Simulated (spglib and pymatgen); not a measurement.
```cif
data_Co2Mn2O12Sm4
_chemical_formula_sum 'Sm4 Mn2 Co2 O12'
_space_group_name_H-M_alt 'P21/c'
_space_group_IT_number 14
_space_group_name_Hall '-P 2ybc'
_cell_length_a 5.38803
_cell_length_b 5.64732
_cell_length_c 9.39701
_cell_angle_alpha 90.000
_cell_angle_beta 124.900
_cell_angle_gamma 90.000
loop_
_atom_site_label
_atom_site_type_symbol
_atom_site_symmetry_multiplicity
_atom_site_Wyckoff_symbol
_atom_site_fract_x
_atom_site_fract_y
_atom_site_fract_z
_atom_site_occupancy
Sm1 Sm 4 e 0.26694 0.06519 0.25049 1
Mn1 Mn 2 c 0.00000 0.00000 0.50000 1
Co1 Co 2 b 0.50000 0.50000 0.50000 1
O1 O 4 e 0.14742 0.47282 0.24308 1
O2 O 4 e 0.24058 0.78884 0.05092 1
O3 O 4 e 0.34004 0.30635 0.04797 1
```

Question: Describe the stacking of atomic layers parallel to (001) and the surface mesh of an ideal cut.

Answer: Surface mesh 5.388 Å × 5.647 Å, angle 90.0°, area 30.43 Å². The stacking repeats (up to a lateral shift) every 7.707 Å. Layers (atoms within 0.1 Å grouped), per mesh:

```tsv
layer	height (Å)	atoms	formal charge	gap to next (Å)
1	0.05	O2 Sm2	+2	1.55
2	1.60	O2	-4	0.38
3	1.98	Co Mn	+6	0.38
4	2.36	O2	-4	1.55
5	3.91	O2 Sm2	+2	1.55
6	5.45	O2	-4	0.38
7	5.83	Co Mn	+6	0.38
8	6.21	O2	-4	1.55
```

With formal charges Sm +3, Mn +4, Co +2, O -2: every repeat unit of whole layers carries a dipole, Tasker type III (polar); the ideal cut needs charge compensation.

Coordinates from mp-1188690 of the Materials Project (computed, not measured). (spglib and pymatgen; tolerance 0.01 Å.)
